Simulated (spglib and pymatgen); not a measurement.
**Cu6Hg3(AsS3)4 structure problem**

Space group R3, hexagonal axes (No. 146); a = 13.9072 Å, b = 13.9072 Å, c = 9.4239 Å, α = 90.00°, β = 90.00°, γ = 120.00°

```tsv
atom	site	symmetry	x	y	z
Cu	9b	1	0.5960	0.0352	0.3048
Cu	9b	1	0.1550	0.0513	0.6318
Hg	9b	1	0.3627	0.1094	0.3089
As	9b	1	0.1170	0.1695	0.3145
As	3a	3.	0.0000	0.0000	0.9949
S	9b	1	0.1296	0.1931	0.5571
S	9b	1	0.5583	0.1665	0.2112
S	9b	1	0.0985	0.3215	0.2526
S	9b	1	0.2955	0.2392	0.2168
```

Primitive lattice vectors (Å):
```
 6.9536   4.0147   3.1413
-6.9536   4.0147   3.1413
 0.0000  -8.0293   3.1413
```

Problem. Give the reciprocal lattice vectors (with 2π) and the volume of the Brillouin zone.

Solution. rows in 1/Å:
```
 0.4518   0.2608   0.6667
-0.4518   0.2608   0.6667
 0.0000  -0.5217   0.6667
```

Zone volume 0.4714 Å⁻³.

Problem. Reduce the Γ-centred 5×5×5 Monkhorst–Pack mesh by symmetry and time reversal: how many points are left?

Solution. 23 of 125.

Problem. Which high-symmetry points and path would a band plot use?

Solution. This is not unique; one that fits is the path of Hinuma et al. (seekpath, lattice type hR2): Γ–L, L–T, T–P_0, P_2–Γ, Γ–F.

```json
[
 {"point": "Γ", "k1": "0.0000", "k2": "0.0000", "k3": "0.0000"},
 {"point": "L", "k1": "0.5000", "k2": "0.0000", "k3": "0.0000"},
 {"point": "T", "k1": "0.5000", "k2": "-0.5000", "k3": "0.5000"},
 {"point": "P_0", "k1": "0.2687", "k2": "-0.7313", "k3": "0.2687"},
 {"point": "P_2", "k1": "0.2687", "k2": "0.2687", "k3": "0.2687"},
 {"point": "F", "k1": "0.5000", "k2": "-0.5000", "k3": "0.0000"}
]
```

Structure: Materials Project mp-6287, relaxed with DFT. (spglib and pymatgen; tolerance 0.01 Å.)
